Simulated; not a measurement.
Species: sum formula GeHBrF, net charge -1, singlet state. It need not be the lowest isomer of its formula. Whether it binds its extra electron was not tested at this geometry. SMILES: [GeH-]([F])[Br]
Structure (B3LYP-D3(BJ)/def2-TZVP minimum search):
```xyz
4

Ge    -1.0762    -0.3339     0.2825
F     -1.6531     1.3640    -0.1172
Br     1.4472    -0.0199    -0.1931
H     -1.3332    -0.8978    -1.2273
```
Charge -1, spin multiplicity 1.

**Question.** Give the harmonic wavenumbers at B3LYP-D3(BJ)/def2-TZVP (finite differences of forces, unscaled).

**Answer.** 127, 198, 540, 597, 717, 1715 cm⁻¹. Zero-point energy 5.6 kcal/mol.

**Question.** From these and the geometry, give the ideal-gas thermochemistry at 298.15 K and 1 atm (rigid rotor, harmonic oscillator).

**Answer.** Point group C1, rotational symmetry number 1. Rotational constants 10.38, 1.61, 1.415 GHz. S(trans) 41.34, S(rot) 27.01, S(vib) 6.46, S(elec, spin only) 0.00, S 74.8 cal/(mol K). H(298) - H(0) 3.45 kcal/mol; G - E(el) -13.3 kcal/mol.
